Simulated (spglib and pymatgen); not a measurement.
A powder of ScTl(MoO4)2 is trigonal.

Simulated powder pattern, Ag Kα, λ = 0.560885 Å (kinematic, ideal powder, no thermal factors, no anomalous dispersion; the 18 strongest lines at most, above 1 %, up to 2θ = 30°):

| 2θ (°) | I/Imax (%) |
|---|---|
| 4.38 | 18 |
| 6.40 | 29 |
| 7.76 | 100 |
| 10.87 | 79 |
| 11.10 | 73 |
| 11.94 | 26 |
| 13.56 | 17 |
| 14.66 | 19 |
| 15.56 | 40 |
| 17.55 | 25 |
| 19.15 | 36 |
| 19.28 | 16 |
| 20.85 | 30 |
| 22.30 | 16 |
| 24.87 | 17 |
| 26.22 | 15 |
| 27.31 | 15 |
| 29.56 | 14 |

Question: Assign Miller indices and find the cell.

Answer: Centring P, a = b = 5.8003 Å, c = 7.3354 Å, α = β = 90.00°, γ = 120.00°. Lines: 4.38° (0001), 6.40° (1 0 -1 0), 7.76° (0 1 -1 1)+(1 0 -1 1), 10.87° (1 0 -1 2)+(0 1 -1 2), 11.10° (1 1 -2 0), 11.94° (1 1 -2 1), 13.56° (2 0 -2 1)+(0 2 -2 1), 14.66° (1 0 -1 3), 15.56° (2 0 -2 2)+(0 2 -2 2), 17.55° (1 2 -3 1)+(2 1 -3 1), 19.15° (2 1 -3 2)+(1 2 -3 2), 19.28° (3 0 -3 0), 20.85° (1 1 -2 4), 22.30° (2 2 -4 0), 24.87° (1 3 -4 2)+(3 1 -4 2), 26.22° (0 3 -3 4)+(3 0 -3 4), 27.31° (0 4 -4 2)+(0 1 -1 6), 29.56° (3 2 -5 2)+(2 3 -5 2). The structure behind the pattern has space group P-3m1 (No. 164); the lines alone need not fix it.

The structure is the DFT-relaxed one (GGA, GGA+U or r2SCAN) of Materials Project entry mp-19450. By spglib and pymatgen, symprec 0.01 Å.
